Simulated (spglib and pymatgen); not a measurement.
**TaBeB: a form to analyse**

An unreduced description of a crystal follows.

```
CELL_PARAMETERS angstrom
      3.24990     0.00000     0.00000
      3.24990     0.00000    -3.24610
     -1.62495     2.81450     0.00000
ATOMIC_POSITIONS crystal
  B  0.04117 0.02204 0.39276
  Be 0.70784 0.02204 0.72609
  Ta 0.87450 0.52204 0.05942
```

Task: Find the space group, the conventional cell and the occupied Wyckoff positions.

Result: Hexagonal, point group -6m2, Pearson symbol hP3; the primitive cell holds 3 atoms. Sites, in one of the equivalent choices of origin:

Space group P-6m2 (No. 187); a = 3.250 Å, b = 3.250 Å, c = 3.246 Å, α = 90.00°, β = 90.00°, γ = 120.00°

```
atom  site  symmetry       x       y       z
----  ----  --------  ------  ------  ------
Ta      1a      -6m2  0.0000  0.0000  0.0000
Be      1d      -6m2  0.3333  0.6667  0.5000
B       1f      -6m2  0.6667  0.3333  0.5000
```

Coordinates from mp-1217960 of the Materials Project (computed, not measured). Analysis: spglib and pymatgen, 0.01 Å.
